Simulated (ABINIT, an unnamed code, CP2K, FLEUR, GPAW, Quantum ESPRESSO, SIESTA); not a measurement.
# Code comparison for Ca₂Si (P1, 3 atoms in the cell)

Self-consistent single point, at a second geometry (atoms moved at random). First geometry:

```
CELL_PARAMETERS angstrom
      0.00000     3.58523     3.58523
      3.58523     0.00000     3.58523
      3.58523     3.58523     0.00000
ATOMIC_POSITIONS crystal
  Ca 0.75000 0.75000 0.75000
  Ca 0.25000 0.25000 0.25000
  Si 0.00000 0.00000 0.00000
```

Second geometry:
```yaml
crystal:
  lattice:
    - [0.00000, 3.58523, 3.58523]
    - [3.58523, 0.00000, 3.58523]
    - [3.58523, 3.58523, 0.00000]
  atoms:
    - { symbol: Ca, position: [0.74004, 0.75489, 0.74908] }
    - { symbol: Ca, position: [0.25878, 0.24706, 0.24924] }
    - { symbol: Si, position: [0.00118, 0.99805, 0.00168] }
```

Shared settings, as the unnamed code writes them: kpoints.mp_grid.grid = 8 8 8; scf.occupations.method = fixed. Potentials and cutoffs stand in the table.

```tsv
code	model	ΔF from the first geometry (meV/atom)	pressure (GPa)	largest force (eV/Å)	gap on the mesh (eV)	cutoff
SIESTA	GGA PBEsol, numerical atomic orbitals TZP, PseudoDojo PBEsol standard norm-conserving potentials (rewritten from UPF to PSML)	5.0	4.15	0.382	0.477	grid 350 Ry
GPAW	PBEsol, GPAW PAW datasets PBEsol (made by gpaw-setup)	3.1	-1.03	0.236	0.502	600 eV
Quantum ESPRESSO	PBEsol, GBRV 1.5 ultrasoft (PBESOL) pseudopotentials	3.1	-1.20	0.234	0.494	40 Ry
unnamed code	PBEsol, PAW files made with PBE	3.1	-1.19	0.234	0.493	420 eV
FLEUR	PBEsol, all-electron FLAPW (FLEUR), scalar-relativistic valence	3.1	–	–	0.494	Kmax 3.8 1/bohr
CP2K	PBEsol, GPW, DZVP-MOLOPT-SR-GTH basis, GTH-PBE potentials (GTH_POTENTIALS)	3.2	-0.12	0.246	0.490	grid 500 Ry
ABINIT	PBEsol, PAW (JTH v2.0 PBE PAW, files made for PBE)	3.1	-1.25	0.235	0.495	20 Ha
```

Size of the force on each atom (eV/Å): Sizes of forces hide their directions.

```
code                Ca1    Ca2    Si3
----------------  -----  -----  -----
SIESTA            0.382  0.317  0.096
GPAW              0.236  0.198  0.054
Quantum ESPRESSO  0.234  0.196  0.053
unnamed           0.234  0.195  0.053
CP2K              0.246  0.206  0.056
ABINIT            0.235  0.197  0.053
```

A dash marks a value that a program does not give, or that is left out as unsure.

Gaps are read on the mesh.

The spread over the programs that give each value: ΔF from the first geometry within 1.9 meV/atom; pressure within 5.40 GPa; largest force within 0.148 eV/Å; gap on the mesh within 0.025 eV.

SIESTA and CP2K use small atom-centred bases, whose incompleteness enters pressures, forces and empty levels differently from a plane-wave cutoff. FLEUR treats all electrons, but the usual bases taken here (sphere radii, linearisation, local orbitals, empty states) were not tested for convergence, so the values are no reference for the others. The unnamed code's pressure is given at a fixed set of plane waves, as the other plane-wave codes print theirs. In the pressure, SIESTA (by 5.35) and CP2K (by 1.08) lie more than 1 GPa from the median of the plane-wave programs. In the force vectors, SIESTA (by 0.148) lies more than 0.08 eV/Å from the median of the plane-wave programs.

The starting cell comes from a database of computed structures (which also holds hypothetical and non-ambient phases and stackings), without a prior relaxation at this level. For this run, on top of that: atoms moved at random.

Keys are those of the unnamed code.
